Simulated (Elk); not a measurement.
Elk run on FeAl (P1, 2 atoms in the cell): self-consistent single point.

Computed with PBE, all-electron FP-LAPW, Elk's shipped species files, APW+lo basis with extra local orbitals (Elk 10.2.4).

The change in words: lattice scaled by 0.98. Reference geometry:
```yaml
crystal:
  lattice:
    - [2.91000, 0.00000, 0.00000]
    - [0.00000, 2.91000, 0.00000]
    - [0.00000, 0.00000, 2.91000]
  atoms:
    - { symbol: Al, position: [0.49229, 0.50068, 0.50528] }
    - { symbol: Fe, position: [0.00771, 0.99932, 0.99472] }
```

Reference input (self-consistent single point, DFT, PBE, all-electron FP-LAPW, Elk's shipped species files, APW+lo basis with extra local orbitals): xctype = 20; rgkmax = 8; stype = 0; swidth = 0.00499791 Ha; ngridk = 10 10 10; gmaxvr = 16 1/bohr; nxlo = 2; lorbcnd = true; lmaxi = 2; maxscl = 100. This run's input differs from it in these lines:

```diff
@@ -34,5 +34,5 @@
 avec
-    2.9100000000    0.0000000000    0.0000000000
-    0.0000000000    2.9100000000    0.0000000000
-    0.0000000000    0.0000000000    2.9100000000
+    2.8518000000    0.0000000000    0.0000000000
+    0.0000000000    2.8518000000    0.0000000000
+    0.0000000000    0.0000000000    2.8518000000
```

Output (repeated stretches shortened):

```
│ Self-consistent loop started │
│ Loop number : 1 │
 total energy                :     -1520.44268840
│ Loop number : 2 │
 total energy                :     -1520.30529241
RMS change in Kohn-Sham potential (target) :   0.5596034401     (  0.1000000000E-05)
Absolute change in total energy (target)   :   0.1373959955     (  0.1000000000E-03)
│ Loop number : 3 │
 total energy                :     -1521.20836416
RMS change in Kohn-Sham potential (target) :   0.5359648692     (  0.1000000000E-05)
Absolute change in total energy (target)   :   0.8687227521     (  0.1000000000E-03)
│ Loop number : 4 │
   [... lines left out ...]
Absolute change in total energy (target)   :   0.3494673570E-03 (  0.1000000000E-03)
│ Loop number : 14 │
 total energy                :     -1515.74092190
RMS change in Kohn-Sham potential (target) :   0.2164949267E-05 (  0.1000000000E-05)
Absolute change in total energy (target)   :   0.4946039007E-04 (  0.1000000000E-03)
│ Loop number : 15 │
 total energy                :     -1515.74085783
RMS change in Kohn-Sham potential (target) :   0.3074221326E-06 (  0.1000000000E-05)
Absolute change in total energy (target)   :   0.5170723080E-04 (  0.1000000000E-03)
Convergence targets achieved

│ Loop number : 16 │

Energies :
 Fermi                       :     0.344311949704
 total energy                :     -1515.74085292

Density of states at Fermi energy :    73.70704995
 (states/Hartree/unit cell)

Estimated indirect band gap :   0.1439227944E-02
 from k-point    255 to k-point    110
Estimated direct band gap   :   0.4305716170E-02
 at k-point    110

Charges :
 core                        :    14.00000000
 valence                     :    25.00000000
 interstitial                :    2.313911872
 muffin-tins (core leakage)
  species :    1 (Al)
   atom    1                 :    11.38759610     (  0.5777339379E-03)
  species :    2 (Fe)
   atom    1                 :    25.29849203     (  0.6270539643E-12)
 total in muffin-tins        :    36.68608813
 total calculated charge     :    38.98888573
 total charge                :    39.00000000
 error                       :   0.1111426949E-01

│ Self-consistent loop stopped │
```

The run converged in 16 iterations. The count includes the last loop, which Elk runs after its targets are met. 

The starting cell has typed, rounded lattice constants, without a prior relaxation at this level. Its atoms were displaced at random from the sites of space group no. 221. For this run, on top of that: lattice scaled by 0.98. Spin polarisation is off. Values depend on the basis (sphere radii, cutoffs, local orbitals), which need not be converged. The log's line on a gap gives a spacing of levels on this mesh, which the program prints for metals too.

Cost on one core of a shared machine: roughly 8 min.
